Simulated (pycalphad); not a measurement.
CALPHAD calculation (pycalphad, COST 507 light-alloy database (1999)), 1 atm. The database dates from 1999; later assessments differ in places, in temperatures and in the compounds included. Kinetics are ignored, which matters at the lower temperatures.

Question: How does the equilibrium phase assembly of Zr-7.103Sn (wt.%) change on cooling from 2000 K to 500 K?

Answer: 
```tsv
T (K)	phases above	phases below
1982.2	BCC_A2 + LIQUID	BCC_A2
1382.2	BCC_A2	BCC_A2 + SNZR4
1254.0	BCC_A2 + SNZR4	BCC_A2 + HCP_A3
1243.1	BCC_A2 + HCP_A3	HCP_A3
1234.0	HCP_A3	HCP_A3 + SNZR4
```
Changes were sought between steps of 50 K, so a narrower field can be missed. At the top of the range, 2000 K, the alloy is not yet fully liquid: it holds BCC_A2 + LIQUID.

Database names, with the compositions (at.%) that they take in these runs: SNZR4: Zr 80 Sn 20. BCC_A2 is bcc; HCP_A3 is hcp.
